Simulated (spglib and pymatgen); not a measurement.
```
CELL_PARAMETERS angstrom
     -5.71638     5.71638     2.97852
      5.71638    -5.71638     2.97852
      5.71638     5.71638    -2.97852
ATOMIC_POSITIONS crystal
  Ca 0.71101 0.58306 0.29407
  Ca 0.28899 0.41694 0.70593
  Ca 0.58306 0.28899 0.87205
  Ca 0.41694 0.71101 0.12795
  Ca 0.78899 0.08306 0.87205
  Ca 0.21101 0.91694 0.12795
  Ca 0.91694 0.78899 0.70593
  Ca 0.08306 0.21101 0.29407
  Ca 0.75000 0.25000 0.50000
  Ca 0.25000 0.75000 0.50000
  Pt 0.15551 0.65551 0.81102
  Pt 0.84449 0.34449 0.18898
  Pt 0.65551 0.84449 0.50000
  Pt 0.34449 0.15551 0.50000
  Pt 0.25000 0.25000 0.00000
  Pt 0.75000 0.75000 0.00000
```

Q: Give the reciprocal lattice vectors (with 2π) and the volume of the Brillouin zone.

A: rows in 1/Å:
```
0.0000  0.5496  1.0547
0.5496  0.0000  1.0547
0.5496  0.5496  0.0000
```

Zone volume 0.6371 Å⁻³.

Q: How many irreducible k-points remain of a Γ-centred 6×6×6 mesh, with time reversal?

A: 30 of 216.

Coordinates from mp-1105651 of the Materials Project (computed, not measured). Worked out with spglib and pymatgen to 0.01 Å.
